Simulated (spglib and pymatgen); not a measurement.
Simulated powder pattern, Co Kα, λ = 1.79026 Å (kinematic, ideal powder, no thermal factors, no anomalous dispersion; the 14 strongest lines at most, above 1 %, up to 2θ = 90°):

| 2θ (°) | I/Imax (%) |
|---|---|
| 27.62 | 100 |
| 30.47 | 8.9 |
| 32.74 | 15 |
| 45.33 | 32 |
| 52.43 | 9.8 |
| 55.36 | 19 |
| 57.03 | 9.4 |
| 68.62 | 5.3 |
| 73.02 | 14 |
| 73.23 | 4.6 |
| 75.48 | 3.8 |
| 78.13 | 4.8 |
| 82.55 | 8.1 |
| 86.12 | 7.6 |

Q: Pick the candidate that matches the pattern.
A) BAsO4, I-4 (No. 82), a = b = 4.4919 Å, c = 6.8119 Å, α = β = γ = 90.00°
B) BPO4, I-4 (No. 82), a = b = 4.3438 Å, c = 6.6536 Å, α = β = γ = 90.00°
C) FeBO3, R-3c, hexagonal axes (No. 167), a = b = 4.6447 Å, c = 14.4813 Å, α = β = 90.00°, γ = 120.00°
D) Ba4As2O, I4/mmm (No. 139), a = b = 5.2021 Å, c = 17.4044 Å, α = β = γ = 90.00°

A: A, BAsO4, I-4 (No. 82), a = b = 4.4919 Å, c = 6.8119 Å, α = β = γ = 90.00°

Other candidates: BPO4, DFT-relaxed, Materials Project mp-3589; Ba4As2O, DFT-relaxed, Materials Project mp-8300; FeBO3, DFT-relaxed, Materials Project mp-19097.

Structure: Materials Project mp-3277, relaxed with DFT. (spglib and pymatgen; tolerance 0.01 Å.)
